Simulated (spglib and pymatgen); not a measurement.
Space group Cm (No. 8); a = 15.7908 Å, b = 4.1462 Å, c = 9.6593 Å, α = γ = 90.00°, β = 123.24°

| atom | site | symmetry | x | y | z |
|---|---|---|---|---|---|
| Sb | 2a | m | 0.1575 | 0.0000 | 0.4854 |
| Sb | 2a | m | 0.1593 | 0.0000 | 0.8545 |
| Sb | 2a | m | 0.3412 | 0.5000 | 0.1431 |
| Te | 2a | m | 0.3376 | 0.5000 | 0.5076 |
| Cl | 2a | m | 0.4967 | 0.0000 | 0.5001 |
| O | 2a | m | 0.2085 | 0.5000 | 0.4904 |
| O | 2a | m | 0.3008 | 0.0000 | 0.5154 |
| O | 2a | m | 0.2941 | 0.0000 | 0.0795 |
| O | 2a | m | 0.2068 | 0.5000 | 0.9234 |
| O | 2a | m | 0.2736 | 0.5000 | 0.2747 |
| O | 2a | m | 0.2240 | 0.0000 | 0.7259 |

Question: Do the factor-group analysis of the Γ-point phonons.

Answer: Point group m, 11 atoms in the primitive cell, 33 modes. Γ = 22A' + 11A''. Acoustic: 2A' + A''. IR active: 20A' + 10A''. Raman active: 20A' + 10A''. Silent: none. (Labels as in phonopy's character tables, standard setting.)

Structure: Materials Project mp-1219504, relaxed with DFT. (spglib and pymatgen; tolerance 0.01 Å.)
